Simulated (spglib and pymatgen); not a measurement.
An unreduced description of a crystal follows.

```
ErAlZn
1.0
    0.93152     2.35343     3.62299
    5.71628    -1.53461    -5.86411
    0.38683     6.73926     3.60971
Al Er Zn
2 2 2
Cartesian
  1.78556   5.62795   3.84905
  4.30688   5.93039   0.30876
  5.71095   1.64223  -2.65801
  3.31857   3.58625   2.08554
  4.17794   3.68393  -0.89450
  1.91450   7.87441   5.05231
```

Task: Find the space group, the conventional cell and the occupied Wyckoff positions.

Result: Hexagonal, point group 6/mmm, Pearson symbol hP6; the primitive cell holds 6 atoms. Sites, in one of the equivalent choices of origin:

Space group P6₃/mmc (No. 194); a = 4.420 Å, b = 4.420 Å, c = 7.063 Å, α = 90.00°, β = 90.00°, γ = 120.00°

```
atom  site  symmetry       x       y       z
----  ----  --------  ------  ------  ------
Er      2a      -3m.  0.0000  0.0000  0.0000
Al      2c      -6m2  0.3333  0.6667  0.2500
Zn      2d      -6m2  0.6667  0.3333  0.2500
```

Coordinates from mp-1072798 of the Materials Project (computed, not measured). (spglib and pymatgen; tolerance 0.01 Å.)
